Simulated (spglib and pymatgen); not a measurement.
LuAl7Fe5 in Imm2

Space group Imm2 (No. 44); a = 4.9684 Å, b = 8.6295 Å, c = 8.6319 Å, α = β = γ = 90.00°

| atom | site | symmetry | x | y | z |
|---|---|---|---|---|---|
| Lu | 2b | mm2 | 0.0000 | 0.5000 | 0.0049 |
| Al | 2b | mm2 | 0.5000 | 0.0000 | 0.1600 |
| Al | 2b | mm2 | 0.0000 | 0.5000 | 0.3387 |
| Al | 4d | m.. | 0.0000 | 0.1574 | 0.9932 |
| Al | 2a | mm2 | 0.0000 | 0.0000 | 0.2737 |
| Al | 4d | m.. | 0.0000 | 0.2089 | 0.5035 |
| Fe | 8e | 1 | 0.2491 | 0.2501 | 0.2484 |
| Fe | 2a | mm2 | 0.0000 | 0.0000 | 0.7344 |

Describe the stacking of atomic layers parallel to (110) and the surface mesh of an ideal cut.

Surface mesh 6.589 Å × 6.589 Å, angle 98.2°, area 42.98 Å². The stacking repeats (up to a lateral shift) every 4.306 Å. Layers (atoms within 0.1 Å grouped), per mesh:

```json
[
 {"layer": "1", "height (Å)": "0.00", "atoms": "Al", "gap to next (Å)": "0.22"},
 {"layer": "2", "height (Å)": "0.22", "atoms": "Al", "gap to next (Å)": "0.68"},
 {"layer": "3", "height (Å)": "0.90", "atoms": "Fe3 Al", "gap to next (Å)": "0.68"},
 {"layer": "4", "height (Å)": "1.58", "atoms": "Al", "gap to next (Å)": "0.22"},
 {"layer": "5", "height (Å)": "1.80", "atoms": "Al", "gap to next (Å)": "1.25"},
 {"layer": "6", "height (Å)": "3.05", "atoms": "Fe2 Al2 Lu", "gap to next (Å)": "1.25"}
]
```

The structure is the DFT-relaxed one (GGA, GGA+U or r2SCAN) of Materials Project entry mp-1222470. Analysis: spglib and pymatgen, 0.01 Å.
